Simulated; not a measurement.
The gradient vanishes at this geometry of Al2(mu-Cl)2H4.

```xyz
8

Al     1.6253     0.0213    -0.0090
Al    -1.6253    -0.0213     0.0091
Cl    -0.0212     1.6357     0.0439
H      2.3271    -0.0079     1.3902
H      2.3121     0.0687    -1.4150
Cl     0.0212    -1.6357    -0.0456
H     -2.3105    -0.0687     1.4159
H     -2.3286     0.0078    -1.3893
```
Charge 0, spin multiplicity 1.

Problem. Minimum or saddle, according to frozen-core MP2/def2-TZVP, restricted?

Solution. Minimum. Modes (cm⁻¹): 40, 204, 264, 359, 363, 375 (the lowest ones).
